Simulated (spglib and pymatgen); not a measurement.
## DyEr: a form to analyse

```xyz
2
Lattice="3.6147 0.0000 0.0000 -1.8073 3.1304 0.0000 0.0000 0.0000 5.5392" Properties=species:S:1:pos:R:3 pbc="T T T"
Dy     1.8073     1.0435     2.7696
Er     0.0000     2.0869     0.0000
```

Problem. Determine the space group and list the independent atoms.

Solution. Hexagonal, point group -6m2, Pearson symbol hP2; the primitive cell holds 2 atoms. Sites, in one of the equivalent choices of origin:

Space group P-6m2 (No. 187); a = 3.6147 Å, b = 3.6147 Å, c = 5.5392 Å, α = 90.00°, β = 90.00°, γ = 120.00°

| atom | site | symmetry | x | y | z |
|---|---|---|---|---|---|
| Dy | 1f | -6m2 | 0.6667 | 0.3333 | 0.5000 |
| Er | 1c | -6m2 | 0.3333 | 0.6667 | 0.0000 |

Coordinates from mp-1225278 of the Materials Project (computed, not measured). Worked out with spglib and pymatgen to 0.01 Å.
